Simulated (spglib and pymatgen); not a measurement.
**LaOs2 in Fd-3m**

Space group Fd-3m, origin choice 1 (No. 227); a = b = c = 7.733 Å, α = β = γ = 90.00°

| atom | site | symmetry | x | y | z |
|---|---|---|---|---|---|
| La | 8b | -43m | 0.5000 | 0.5000 | 0.5000 |
| Os | 16c | .-3m | 0.1250 | 0.1250 | 0.1250 |

Problem. Expand the sites to the full conventional cell.

Solution. 24 atoms, in fractional coordinates:

```tsv
atom	x	y	z
La	0.0000	0.0000	0.5000
La	0.0000	0.5000	0.0000
La	0.2500	0.2500	0.7500
La	0.2500	0.7500	0.2500
La	0.5000	0.0000	0.0000
La	0.5000	0.5000	0.5000
La	0.7500	0.2500	0.2500
La	0.7500	0.7500	0.7500
Os	0.1250	0.1250	0.1250
Os	0.1250	0.3750	0.3750
Os	0.1250	0.6250	0.6250
Os	0.1250	0.8750	0.8750
Os	0.3750	0.1250	0.3750
Os	0.3750	0.3750	0.1250
Os	0.3750	0.6250	0.8750
Os	0.3750	0.8750	0.6250
Os	0.6250	0.1250	0.6250
Os	0.6250	0.3750	0.8750
Os	0.6250	0.6250	0.1250
Os	0.6250	0.8750	0.3750
Os	0.8750	0.1250	0.8750
Os	0.8750	0.3750	0.6250
Os	0.8750	0.6250	0.3750
Os	0.8750	0.8750	0.1250
```

Coordinates from mp-1768 of the Materials Project (computed, not measured). (spglib and pymatgen; tolerance 0.01 Å.)
